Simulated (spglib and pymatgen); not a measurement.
```
CELL_PARAMETERS angstrom
      0.00000     3.18352     3.18352
      3.18352     0.00000     3.18352
      3.18352     3.18352     0.00000
ATOMIC_POSITIONS crystal
  Sn 0.75000 0.75000 0.75000
  Sn 0.25000 0.25000 0.25000
  Ir 0.00000 0.00000 0.00000
```

Q: Give the reciprocal lattice vectors (with 2π) and the volume of the Brillouin zone.

A: rows in 1/Å:
```
-0.9868   0.9868   0.9868
 0.9868  -0.9868   0.9868
 0.9868   0.9868  -0.9868
```

Zone volume 3.844 Å⁻³.

Q: Reduce the Γ-centred 12×12×12 Monkhorst–Pack mesh by symmetry and time reversal: how many points are left?

A: 72 of 1728.

Coordinates from mp-2083 of the Materials Project (computed, not measured). (spglib and pymatgen; tolerance 0.01 Å.)
